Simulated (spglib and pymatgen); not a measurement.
Total pair distribution g(r) of the ideal crystal, all pairs weighted alike, broadened by a Gaussian of σ = 0.08 Å:

```
r (Å) | g(r)
      2.3 |  0.00
      2.4 |  0.07
      2.5 | ###### 0.84
      2.6 | ################# 2.30
      2.7 | ########## 1.37
      2.8 | ######## 1.13
      2.9 | ############################ 3.83
      3.0 | ####################### 3.20
      3.1 | ##### 0.68
      3.2 | ######### 1.28
      3.3 | ##################### 2.92
      3.4 | ########## 1.45
      3.5 | ### 0.35
      3.6 | ### 0.41
      3.7 | # 0.18
      3.8 |  0.02
      3.9 |  0.00
      4.0 |  0.00
      4.1 | # 0.07
      4.2 | ### 0.46
      4.3 | ############### 2.14
      4.4 | ############################## 4.15
      4.5 | ############# 1.86
      4.6 | # 0.18
      4.7 |  0.00
      4.8 |  0.00
      4.9 |  0.02
      5.0 | ## 0.21
      5.1 | ##### 0.71
      5.2 | ########### 1.49
      5.3 | ################# 2.35
      5.4 | ########## 1.43
      5.5 | ######### 1.30
      5.6 | ############ 1.71
      5.7 | ############## 1.96
      5.8 | ##### 0.64
      5.9 | # 0.08
      6.0 | ### 0.37
```

**Question.** Which structure gives this pair distribution?
(A) Tm(MnGe)2, I4/mmm (No. 139), a = b = 4.0405 Å, c = 10.9200 Å, α = β = γ = 90.00°
(B) TmAlAu, Pnma (No. 62), a = 7.0423 Å, b = 4.4147 Å, c = 7.7131 Å, α = β = γ = 90.00°
(C) TmGaAu, C2/m (No. 12), a = 10.3131 Å, b = 4.4217 Å, c = 6.9805 Å, α = γ = 90.00°, β = 131.45°
(D) TmGeAu, P6₃mc (No. 186), a = b = 4.3994 Å, c = 7.1989 Å, α = β = 90.00°, γ = 120.00°

**Answer.** D, TmGeAu, P6₃mc (No. 186), a = b = 4.3994 Å, c = 7.1989 Å, α = β = 90.00°, γ = 120.00°

Other candidates: TmAlAu, DFT-relaxed, Materials Project mp-1102248; Tm(MnGe)2, DFT-relaxed, Materials Project mp-3985; TmGaAu, DFT-relaxed, Materials Project mp-1216663.

The structure is the DFT-relaxed one (GGA, GGA+U or r2SCAN) of Materials Project entry mp-1072888. By spglib and pymatgen, symprec 0.01 Å.
